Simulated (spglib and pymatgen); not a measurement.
Space group I4mm (No. 107); a = 4.3629 Å, b = 4.3629 Å, c = 10.9219 Å, α = 90.00°, β = 90.00°, γ = 90.00°

| atom | site | symmetry | x | y | z |
|---|---|---|---|---|---|
| La | 2a | 4mm | 0.0000 | 0.0000 | 0.9891 |
| Al | 2a | 4mm | 0.0000 | 0.0000 | 0.3983 |
| Al | 4b | 2mm. | 0.0000 | 0.5000 | 0.2503 |
| Au | 2a | 4mm | 0.0000 | 0.0000 | 0.6280 |

**Question.** What layers does a cut along (100) meet, and what is the surface unit cell?

**Answer.** Surface mesh 4.363 Å × 10.922 Å, angle 90.0°, area 47.65 Å². The stacking repeats (up to a lateral shift) every 2.181 Å. Layers (atoms within 0.1 Å grouped), per mesh:

```csv
layer,height (Å),atoms,gap to next (Å)
1,0.00,Al3 Au La,2.18
```

The structure is the DFT-relaxed one (GGA, GGA+U or r2SCAN) of Materials Project entry mp-1069603. By spglib and pymatgen, symprec 0.01 Å.
